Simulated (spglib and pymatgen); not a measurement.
# Zn3Pd in I4/mmm

Space group I4/mmm (No. 139); a = b = 3.711 Å, c = 8.086 Å, α = β = γ = 90.00°

```csv
atom,site,symmetry,x,y,z
Zn,4d,-4m2,0.0000,0.5000,0.2500
Zn,2b,4/mmm,0.0000,0.0000,0.5000
Pd,2a,4/mmm,0.0000,0.0000,0.0000
```

In the conventional cell, repeated periodically, the Zn atom at (0.0000, 0.0000, 0.5000) of the first cell is removed; no atom relaxes.

Question: Give the symmetry of the changed crystal and its independent sites.

Answer: Tetragonal, point group 4/mmm (order 16, from 16), Pearson symbol tP7. (No energy is implied.) Sites in one of the equivalent settings:

Space group P4/mmm (No. 123); a = 3.711 Å, b = 3.711 Å, c = 8.086 Å, α = 90.00°, β = 90.00°, γ = 90.00°

```csv
atom,site,symmetry,x,y,z
Zn,4i,2mm.,0.0000,0.5000,0.2500
Zn,1c,4/mmm,0.5000,0.5000,0.0000
Pd,1a,4/mmm,0.0000,0.0000,0.0000
Pd,1d,4/mmm,0.5000,0.5000,0.5000
```

The structure is the DFT-relaxed one (GGA, GGA+U or r2SCAN) of Materials Project entry mp-865357. By spglib and pymatgen, symprec 0.01 Å.
